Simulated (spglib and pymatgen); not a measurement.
Space group Pm-3m (No. 221); a = b = c = 4.8930 Å, α = β = γ = 90.00°

```tsv
atom	site	symmetry	x	y	z
Dy	3c	4/mm.m	0.0000	0.5000	0.5000
Pb	1a	m-3m	0.0000	0.0000	0.0000
C	1b	m-3m	0.5000	0.5000	0.5000
```

Task: Decompose the zone-centre vibrations into irreducible representations and say which are IR or Raman active.

Result: Point group m-3m, 5 atoms in the primitive cell, 15 modes. Γ = 4T1u + T2u. Acoustic: T1u. IR active: 3T1u. Raman active: none. Silent: T2u. (Labels as in phonopy's character tables, standard setting.)

Structure: Materials Project mp-19818, relaxed with DFT. By spglib and pymatgen, symprec 0.01 Å.
